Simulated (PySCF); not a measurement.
Gas-phase reaction: TiF4 + TiCl4 + 2 FO ⇌ 2 TiOCl2 + 3 F2

Method: PySCF energies plus ideal-gas RRHO corrections (1 bar). S°(298 K) at PBE0/def2-TZVP differs from the NASA 1993 table for TiOCl2 (+10 J/mol/K); whether the harmonic model or the table's entry is off was not settled. † marks an energy on the PBE0/def2-TZVP geometry and frequencies. CCSD(T) freezes the core. Open shells (unrestricted): FO (multiplicity 2, electronic degeneracy 4); the rest are closed-shell singlets. Spin-orbit splitting is ignored; it lowers the true energy and changes the entropy of FO. B3LYP is the form with VWN-RPA correlation. CCSD(T) isn't extrapolated to the basis-set limit. The harmonic model lacks anharmonicity and excited electronic states, which grow with temperature; levels with a mode under 35 cm⁻¹ are left out. Soft modes under 120 cm⁻¹ make the harmonic entropy rough for TiCl4, TiOCl2. Warning, large T1 diagnostic: TiCl4, TiF4, TiOCl2 (CCSD(T)/def2-SVP†).

ΔH° and ΔS° at 298 K: B3LYP/def2-TZVP† 975 kJ, 175 J/K; BLYP/def2-TZVP† 941 kJ, 175 J/K; CCSD(T)/def2-SVP† 897 kJ, 175 J/K.

Question: With the heat capacities included, give log10 K (1 bar) at 600, 1000, 1400, 2000, 2500 K from B3LYP/def2-TZVP†, BLYP/def2-TZVP†, CCSD(T)/def2-SVP†.

Answer: 
```json
[
 {"T (K)": "600", "B3LYP/def2-TZVP†": "-75.9", "BLYP/def2-TZVP†": "-72.9", "CCSD(T)/def2-SVP†": "-69.0"},
 {"T (K)": "1000", "B3LYP/def2-TZVP†": "-42.1", "BLYP/def2-TZVP†": "-40.3", "CCSD(T)/def2-SVP†": "-38.0"},
 {"T (K)": "1400", "B3LYP/def2-TZVP†": "-27.7", "BLYP/def2-TZVP†": "-26.4", "CCSD(T)/def2-SVP†": "-24.8"},
 {"T (K)": "2000", "B3LYP/def2-TZVP†": "-17.0", "BLYP/def2-TZVP†": "-16.1", "CCSD(T)/def2-SVP†": "-15.0"},
 {"T (K)": "2500", "B3LYP/def2-TZVP†": "-12.0", "BLYP/def2-TZVP†": "-11.3", "CCSD(T)/def2-SVP†": "-10.4"}
]
```
